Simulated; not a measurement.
Mo, cell Mo48, brought to this temperature after a much hotter stage [in the run: it was liquid; mean temperature 3008 K (target 3130 K); density 8.50 g/cm³, volume +4 % from the start cell's; mean pressure -3.3 GPa against a target of 0; one k-point, which a denser mesh shifts by 0.0 GPa in pressure and 0.07 eV/Å in forces]. 

Sketch as numbers the mass-weighted velocity spectrum (vibrational or phonon density of states, unit area over THz) that PBE gives.


```
f (THz)  total
-------  -----
0.2       0.11
0.9       0.11
1.5       0.15
2.1       0.16
2.7       0.18
3.4       0.17
4.0       0.18
4.6       0.18
5.2       0.15
5.9      0.087
6.5      0.047
7.1      0.027
7.7      0.017
8.4      0.012
9.0      0.007
9.6      0.006
10.2     0.005
10.8     0.003
11.5     0.002
12.1     0.002
```
Each row is the mean over a bin 0.6 THz wide; the run resolves 0.6 THz.
